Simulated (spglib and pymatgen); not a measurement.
# Dy2Pt2O7: a form to analyse

Space group Fd-3m, origin choice 1 (No. 227); a = b = c = 10.189 Å, α = β = γ = 90.00°

```csv
atom,site,symmetry,x,y,z
Dy,16d,.-3m,0.6250,0.6250,0.6250
Pt,16c,.-3m,0.1250,0.1250,0.1250
O,48f,2.mm,0.0000,0.0000,0.2155
O,8b,-43m,0.5000,0.5000,0.5000
```

**Question.** With the formal charges Dy +3, Pt +4, O -2, give the electrostatic site potentials and the Ewald energy per formula unit.

**Answer.** Ewald energy -433.37 eV per Dy2Pt2O7 (-41814 kJ/mol). Potentials: Dy (16d) -32.56 V, Pt (16c) -42.93 V, O (48f) 23.76 V, O (8b) 21.43 V (zero of potential: the cell average). This is the point-charge term alone, without repulsion, polarisation or covalency.

Structure: Materials Project mp-1178365, relaxed with DFT. (spglib and pymatgen; tolerance 0.01 Å.)
